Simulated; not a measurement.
The density of states at the Fermi level in a series of structures.

Cell A: LaRu3Si2 (P6/mmm), 6 atoms in the cell; this is a cell whose start was taken from, or built on, an entry of a structure database, and that this text hasn't matched to a measured one; spin state with PBE: run without spin, k-point mesh 10×12×12 on the run's own vectors.
```
LaRu3Si2
1.0
    0.00000     0.00000     3.59791
    5.69846     0.00000     0.00000
   -2.84923     4.93501     0.00000
La Si Ru
1 2 3
Direct
  0.00000   0.00000   0.00000
  0.00000   0.33333   0.66667
  0.00000   0.66667   0.33333
  0.50000   0.00000   0.50000
  0.50000   0.50000   0.00000
  0.50000   0.50000   0.50000
```

Cell B: LaRu3Si2 (P6₃/mcm), 12 atoms in the cell; this is a cell whose start was taken from, or built on, an entry of a structure database, and that this text hasn't matched to a measured one; spin state with PBE: run without spin, k-point mesh 12×12×6 on the run's own vectors.
```yaml
crystal:
  lattice:
    - [5.70118, 0.00000, 0.00000]
    - [-2.85059, 4.93737, 0.00000]
    - [0.00000, 0.00000, 7.17550]
  atoms:
    - { symbol: La, position: [0.00000, 0.00000, 0.00000] }
    - { symbol: La, position: [0.00000, 0.00000, 0.50000] }
    - { symbol: Si, position: [0.66667, 0.33333, 0.00000] }
    - { symbol: Si, position: [0.33333, 0.66667, 0.00000] }
    - { symbol: Si, position: [0.33333, 0.66667, 0.50000] }
    - { symbol: Si, position: [0.66667, 0.33333, 0.50000] }
    - { symbol: Ru, position: [0.48567, 0.00000, 0.25000] }
    - { symbol: Ru, position: [0.51433, 0.00000, 0.75000] }
    - { symbol: Ru, position: [0.48567, 0.48567, 0.75000] }
    - { symbol: Ru, position: [0.51433, 0.51433, 0.25000] }
    - { symbol: Ru, position: [0.00000, 0.48567, 0.25000] }
    - { symbol: Ru, position: [0.00000, 0.51433, 0.75000] }
```

Plane-wave PAW calculations with the program, its default PAW set, cutoff 500 eV. The structures are at rest with PBE; other levels are single points on them. Neutral cells; Fermi-Dirac smearing of at most 0.05 eV in the solids, energies taken to zero width. The lattices are those relaxed with PBE, so at other levels the solids can be strained. No structure search was made; lower ones may exist. The runs are scalar-relativistic, without spin-orbit coupling. A dispersion term ran beside these levels; it doesn't touch the electrons. Both spins, broadened by a Gaussian of 0.2 eV on the run's mesh.

Q: Predict the density of states at the Fermi level (states/eV per atom) of each cell with r2SCAN.

A: 
```tsv
system	r2SCAN
A	0.87
B	0.79
```

With r2SCAN the value of A exceeds that of B by 0.08 states/eV per atom.
